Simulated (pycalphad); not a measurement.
# Phase fractions of Cr-47.2Zn (at.%)

Computed with pycalphad from the COST 507 light-alloy database (1999), at 1 atm. No gas phase is included, though pure Zn would boil below 1177 °C. These are 1990s assessments: newer ones move some temperatures and phases. Phase fractions are per mole of atoms. Kinetics are ignored, which matters at the lower temperatures.

| T (°C) | liquid | bcc | CRZN13 |
|---|---|---|---|
| 1177 | 0.573 | 0.427 | - |
| 1137 | 0.555 | 0.445 | - |
| 1097 | 0.540 | 0.460 | - |
| 1057 | 0.528 | 0.472 | - |
| 1017 | 0.518 | 0.482 | - |
| 977 | 0.510 | 0.490 | - |
| 937 | 0.503 | 0.497 | - |
| 897 | 0.498 | 0.502 | - |
| 857 | 0.493 | 0.507 | - |
| 817 | 0.489 | 0.511 | - |
| 777 | 0.486 | 0.514 | - |
| 737 | 0.483 | 0.517 | - |
| 697 | 0.481 | 0.519 | - |
| 657 | 0.479 | 0.521 | - |
| 617 | 0.477 | 0.523 | - |
| 577 | 0.476 | 0.524 | - |
| 537 | 0.475 | 0.525 | - |
| 497 | 0.474 | 0.526 | - |
| 457 | - | 0.492 | 0.508 |
| 417 | - | 0.492 | 0.508 |
| 377 | - | 0.492 | 0.508 |
| 337 | - | 0.492 | 0.508 |
| 297 | - | 0.492 | 0.508 |
| 257 | - | 0.492 | 0.508 |
| 217 | - | 0.492 | 0.508 |
| 177 | - | 0.492 | 0.508 |
| 137 | - | 0.492 | 0.508 |
| 97 | - | 0.492 | 0.508 |

Database names, with the compositions (at.%) that they take in these runs: CRZN13: Zn 93 Cr 7.
